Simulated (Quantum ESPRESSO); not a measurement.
Field gradients of KYO2 from a PBE PAW density (pw.x of a modified build of Quantum ESPRESSO, JTH datasets) with the all-electron reconstruction of Petrilli and co-workers. The input of pw.x:

```
&CONTROL
  calculation = 'scf'
  prefix = 'x'
  pseudo_dir = './pseudo'
  outdir = './out'
  tprnfor = .true.
/
&SYSTEM
  ibrav = 0
  nat = 4
  ntyp = 3
  ecutwfc = 45
  ecutrho = 180
  occupations = 'fixed'
  nbnd = 20
/
&ELECTRONS
  conv_thr = 1e-11
/
ATOMIC_SPECIES
K 39.098 K.GGA_PBE-JTH.UPF
Y 88.906 Y.GGA_PBE-JTH.UPF
O 15.999 O.GGA_PBE-JTH.UPF
CELL_PARAMETERS angstrom
    1.728250041530     0.997805626704     6.194097000000
   -1.728250041530     0.997805626704     6.194097000000
    0.000000000000    -1.995611253409     6.194097000000
ATOMIC_POSITIONS crystal
K      0.000000000000     0.000000000000     0.000000000000
Y      0.500000000000     0.500000000000     0.500000000000
O      0.228730000000     0.228730000000     0.228730000000
O      0.771270000000     0.771270000000     0.771270000000
K_POINTS automatic
8 8 8 0 0 0
```
Geometry: a computed entry of the Materials Project; it was not checked against measured cells. It is KYO2 in R-3m; whether this form has been observed was not checked. Stability against distortions was not tested. The run has no spin polarisation.

Vzz is the sum of three terms, each taken along its main axis: the smooth valence density, the ions (nucleus and frozen core) with the augmentation charges of all other spheres, and the all-electron minus smooth density in the atom's own sphere. The split hangs on the datasets.  Cores are frozen. Against all-electron runs on small test molecules, this scheme's |Vzz| missed by +10 % on K, −2 to +6 % on O. Y had no test against all-electron runs.

```json
[
 {"site": "K (atom 1)", "smooth valence density": "-0.178", "ions and other spheres": "0.149", "own sphere": "(withheld)", "Vzz (a.u.)": "(withheld)"},
 {"site": "Y (atom 2)", "smooth valence density": "0.221", "ions and other spheres": "-0.215", "own sphere": "(withheld)", "Vzz (a.u.)": "(withheld)"},
 {"site": "O (atoms 3, 4)", "smooth valence density": "0.085", "ions and other spheres": "-0.076", "own sphere": "(withheld)", "Vzz (a.u.)": "(withheld)"}
]
```

**Question.** Complete the blanks.

**Answer.** 
- K (atom 1), own sphere: -0.375
- K (atom 1), Vzz (a.u.): -0.403
- Y (atom 2), own sphere: 0.820
- Y (atom 2), Vzz (a.u.): 0.826
- O (atoms 3, 4), own sphere: 0.030
- O (atoms 3, 4), Vzz (a.u.): 0.040
